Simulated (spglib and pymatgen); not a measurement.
## IrO2 structure problem

```cif
data_Ir4O8
_chemical_formula_sum 'Ir4 O8'
_space_group_name_H-M_alt 'Pa-3'
_space_group_IT_number 205
_space_group_name_Hall '-P 2ac 2ab 3'
_cell_length_a 4.90337
_cell_length_b 4.90337
_cell_length_c 4.90337
_cell_angle_alpha 90.000
_cell_angle_beta 90.000
_cell_angle_gamma 90.000
loop_
_atom_site_label
_atom_site_type_symbol
_atom_site_symmetry_multiplicity
_atom_site_Wyckoff_symbol
_atom_site_fract_x
_atom_site_fract_y
_atom_site_fract_z
_atom_site_occupancy
Ir1 Ir 4 a 0.00000 0.00000 0.00000 1
O1 O 8 c 0.34987 0.34987 0.34987 1
```

### Question
With the formal charges Ir +4, O -2, give the electrostatic site potentials and the Ewald energy per formula unit.

### Answer
Ewald energy -138.22 eV per IrO2 (-13337 kJ/mol). Potentials: Ir (4a) -44.59 V, O (8c) 24.52 V (zero of potential: the cell average). This is the point-charge term alone, without repulsion, polarisation or covalency.

Coordinates from mp-1095353 of the Materials Project (computed, not measured). By spglib and pymatgen, symprec 0.01 Å.
